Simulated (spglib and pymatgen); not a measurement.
Simulated powder pattern, Co Kα, λ = 1.79026 Å (kinematic, ideal powder, no thermal factors, no anomalous dispersion; the 14 strongest lines at most, above 1 %, up to 2θ = 90°):

```tsv
2θ (°)	I/Imax (%)
25.90	21
42.94	72
50.83	100
53.26	12
62.34	1.4
68.67	5.6
78.68	27
84.50	33
```

To which candidate does the pattern belong?
A) ErNi4Au, F-43m (No. 216), a = b = c = 6.8693 Å, α = β = γ = 90.00°
B) HoNi4Au, F-43m (No. 216), a = b = c = 6.8856 Å, α = β = γ = 90.00°
C) ScNi4Au, F-43m (No. 216), a = b = c = 6.7685 Å, α = β = γ = 90.00°
D) LuNi4Au, F-43m (No. 216), a = b = c = 6.9176 Å, α = β = γ = 90.00°

D, LuNi4Au, F-43m (No. 216), a = b = c = 6.9176 Å, α = β = γ = 90.00°

Other candidates: ErNi4Au, DFT-relaxed, Materials Project mp-1025001; ScNi4Au, DFT-relaxed, Materials Project mp-1072255; HoNi4Au, DFT-relaxed, Materials Project mp-1077340.

Structure: Materials Project mp-1072381, relaxed with DFT. (spglib and pymatgen; tolerance 0.01 Å.)
